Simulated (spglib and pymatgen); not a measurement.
A powder of DyAl3 is hexagonal.

Simulated powder pattern, Cu Kα1, λ = 1.54056 Å (kinematic, ideal powder, no thermal factors, no anomalous dispersion; the 18 strongest lines at most, above 1 %, up to 2θ = 90°):

| 2θ (°) | I/Imax (%) |
|---|---|
| 16.38 | 26 |
| 25.44 | 100 |
| 28.57 | 48 |
| 33.11 | 24 |
| 38.63 | 96 |
| 39.25 | 21 |
| 44.29 | 13 |
| 48.74 | 27 |
| 49.26 | 22 |
| 50.61 | 9.1 |
| 52.26 | 13 |
| 59.15 | 17 |
| 60.64 | 10 |
| 65.43 | 18 |
| 70.73 | 16 |
| 72.90 | 13 |
| 73.30 | 18 |
| 80.08 | 11 |

Problem. Index the lines and give the lattice centring and cell parameters.

Solution. Centring P, a = b = 6.243 Å, c = 4.587 Å, α = β = 90.00°, γ = 120.00°. Lines: 16.38° (1 0 -1 0), 25.44° (1 0 -1 1), 28.57° (1 1 -2 0), 33.11° (2 0 -2 0), 38.63° (2 0 -2 1), 39.25° (0002), 44.29° (2 1 -3 0), 48.74° (2 1 -3 1), 49.26° (1 1 -2 2), 50.61° (3 0 -3 0), 52.26° (2 0 -2 2), 59.15° (2 2 -4 0), 60.64° (2 1 -3 2), 65.43° (3 1 -4 1), 70.73° (2 0 -2 3), 72.90° (4 0 -4 1), 73.30° (2 2 -4 2), 80.08° (3 2 -5 1). The structure behind the pattern has space group P6₃/mmc (No. 194); the lines alone need not fix it.

Coordinates from mp-864995 of the Materials Project (computed, not measured). (spglib and pymatgen; tolerance 0.01 Å.)
